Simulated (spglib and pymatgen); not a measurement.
```yaml
crystal:
  lattice:
    - [-1.53124, 1.53124, 6.88326]
    - [1.53124, -1.53124, 6.88326]
    - [1.53124, 1.53124, -6.88326]
  atoms:
    - { symbol: Hf, position: [0.67204, 0.67204, 0.00000] }
    - { symbol: Hf, position: [0.32796, 0.32796, 0.00000] }
    - { symbol: Cd, position: [0.00000, 0.00000, 0.00000] }
```

Q: Write the same structure as an XYZ file.

A: 
```xyz
3
Lattice="-1.5312 1.5312 6.8833 1.5312 -1.5312 6.8833 1.5312 1.5312 -6.8833" Properties=species:S:1:pos:R:3 pbc="T T T"
Hf     0.0000     0.0000     9.2517
Hf     0.0000     0.0000     4.5149
Cd     0.0000     0.0000     0.0000
```

The structure is the DFT-relaxed one (GGA, GGA+U or r2SCAN) of Materials Project entry mp-1018156. (spglib and pymatgen; tolerance 0.01 Å.)
